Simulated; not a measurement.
# Effort and miss along a sweep of basis.ecutwfc: PbCClO2 (P1, 10 atoms in the cell)

Cell: a = 4.1764 Å, b = 4.1764 Å, c = 9.4212 Å, α = 93.72°, β = 93.72°, γ = 89.32°.

Method: PBEsol, default PAW files made with PBE (plane waves).

Base settings: basis.ecutwfc = 420 eV; kpoints.mp_grid.grid = 6 6 3; hamiltonian.xc = pbesol; hamiltonian.pseudopotentials = {kind: paw} (the program's default PAW files); scf.occupations.method = fermi_dirac; scf.occupations.width = 0.05 eV.

Misses are taken against the tightest run, 840 eV, which need not be fully converged itself. The energy is the free energy per atom.

The count of work is k-points × plane waves × bands × iterations; it is no time, and leaves out set-up, grids and terms that scale otherwise. Core times come from one kind of shared machine and are given to one figure; runs under 30 s give none.

The program's pressure holds its estimate of the finite-basis (Pulay) stress, which hides part of the cutoff error; the uncorrected pressure shows it.

The starting cell comes from a database of published, mostly measured structures (it also holds non-ambient and calculated ones), without a prior relaxation at this level. Its atoms were displaced at random from the sites of space group no. 12. In the base run, forces exceed 1 eV/Å. The program's pressure includes its estimate of the finite-basis (Pulay) stress.

The runs (basis.ecutwfc): 170 eV | 210 eV | 250 eV | 295 eV | 335 eV | 380 eV | 420 eV | 485 eV | 545 eV | 630 eV | 735 eV | 840 eV.

### Question
Which is the coarsest setting among those run that, with all tighter ones, holds the energy within 20 meV/atom of the reference, and what does it save?

### Answer
380 eV, off by 17 meV/atom; it needs 0.31 of the reference's count of work.

### Question
Which is the coarsest setting among those run that, with all tighter ones, holds the energy within 2 meV/atom of the reference, and what does it save?

### Answer
485 eV, off by 0.94 meV/atom; its saving against the reference is no more than about a factor of 2 in time.

### Question
What does the step from 170 eV to 335 eV buy?

### Answer
It takes the miss in the energy from 9000 to 76 meV/atom, for 2.5 times the count of work.

| basis.ecutwfc | energy less reference (meV/atom) | pressure less reference (GPa) | largest difference in the force on any atom (eV/Å) | uncorrected pressure less reference (GPa) | count of work / reference | core time / reference (rough) |
|---|---|---|---|---|---|---|
| 170 eV | 8998.94 | -5.91 | 4.098 | -271.47 | 0.10 | – |
| 210 eV | 3096.77 | -2.51 | 1.734 | -116.70 | 0.14 | – |
| 250 eV | 1024.72 | 0.96 | 0.680 | -46.83 | 0.16 | – |
| 295 eV | 268.36 | 0.73 | 0.409 | -15.13 | 0.21 | – |
| 335 eV | 76.34 | 0.15 | 0.135 | -5.22 | 0.25 | – |
| 380 eV | 17.04 | 0.02 | 0.043 | -1.44 | 0.31 | – |
| 420 eV | 4.16 | 0.01 | 0.013 | -0.37 | 0.35 | – |
| 485 eV | 0.94 | 0.01 | 0.007 | 0.00 | 0.44 | 0.5 |
| 545 eV | 0.68 | 0.01 | 0.005 | 0.00 | 0.52 | 0.5 |
| 630 eV | 0.33 | 0.00 | 0.002 | 0.00 | 0.65 | 0.6 |
| 735 eV | 0.15 | 0.00 | 0.001 | 0.00 | 0.82 | 0.7 |
| 840 eV | 0.00 | 0.00 | 0.000 | 0.00 | 1.0 | 1 |

Keys are those of the program.
